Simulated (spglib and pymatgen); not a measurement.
This cell was written in a non-standard basis with a shifted origin.

```
CELL_PARAMETERS angstrom
      5.72697     5.72697    11.45394
      0.00000     5.72697     5.72697
      0.00000    -5.72697     5.72697
ATOMIC_POSITIONS crystal
  Cl 0.73999 0.38188 0.97893
  Cl 0.73999 0.91646 0.44435
  Cl 0.20541 0.45104 0.97893
  Cl 0.27457 0.84730 0.44435
  Cl 0.73999 0.91646 0.97893
  Cl 0.73999 0.38188 0.44435
  Cs 0.23999 0.89917 0.96164
  Cs 0.23999 0.39917 0.46164
  Sb 0.73999 0.14917 0.21164
  Tl 0.73999 0.64917 0.71164
```

What is the symmetry of this crystal? Give space group, standard cell and sites.

Cubic, point group m-3m, Pearson symbol cF40; the primitive cell holds 10 atoms. Sites, in one of the equivalent choices of origin:

Space group Fm-3m (No. 225); a = b = c = 11.4539 Å, α = β = γ = 90.00°

```json
[
 {"atom": "Cs", "site": "8c", "symmetry": "-43m", "x": "0.2500", "y": "0.2500", "z": "0.2500"},
 {"atom": "Tl", "site": "4b", "symmetry": "m-3m", "x": "0.5000", "y": "0.5000", "z": "0.5000"},
 {"atom": "Sb", "site": "4a", "symmetry": "m-3m", "x": "0.0000", "y": "0.0000", "z": "0.0000"},
 {"atom": "Cl", "site": "24e", "symmetry": "4m.m", "x": "0.0000", "y": "0.0000", "z": "0.2327"}
]
```

The structure is the DFT-relaxed one (GGA, GGA+U or r2SCAN) of Materials Project entry mp-1112003. By spglib and pymatgen, symprec 0.01 Å.
